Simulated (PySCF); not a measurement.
Gas-phase reaction: c-Si3H6 + 6 F ⇌ 3 SiHF2 + 3 H

Method: PySCF energies plus ideal-gas RRHO corrections (1 bar). † marks an energy on the PBE0/def2-TZVP geometry and frequencies; other levels use their own. MP2 freezes the core. 6-31G* has spherical d functions here. Open shells (unrestricted): F (multiplicity 2), SiHF2 (multiplicity 2), H (multiplicity 2); the rest are closed-shell singlets. Spin-orbit splitting is ignored; it lowers the true energy and changes the entropy of F. B3LYP is the form with VWN-RPA correlation. c-Si3H6, SiHF2: computed as isolated molecules; such fragments, hydroxides, amides, oligomers or adducts are transient or little studied in the gas. MP2 isn't extrapolated to the basis-set limit.

| level | ΔH°(298 K), kJ |
|---|---|
| B3LYP/6-31G* | ___ |
| B3LYP/def2-TZVP† | -1810 |
| HF/6-31G* | ___ |
| MP2/def2-SVP† | ___ |
| PBE/def2-SVP | -1830 |
| PBE0/def2-SVP† | -1655 |
| PBE0/def2-TZVP | -1771 |
| ωB97X-V/def2-TZVP† | ___ |

**Question.** Complete the blanks.

**Answer.** 
- B3LYP/6-31G*, ΔH°(298 K), kJ: -1746
- HF/6-31G*, ΔH°(298 K), kJ: -1276
- MP2/def2-SVP†, ΔH°(298 K), kJ: -1791
- ωB97X-V/def2-TZVP†, ΔH°(298 K), kJ: -1789
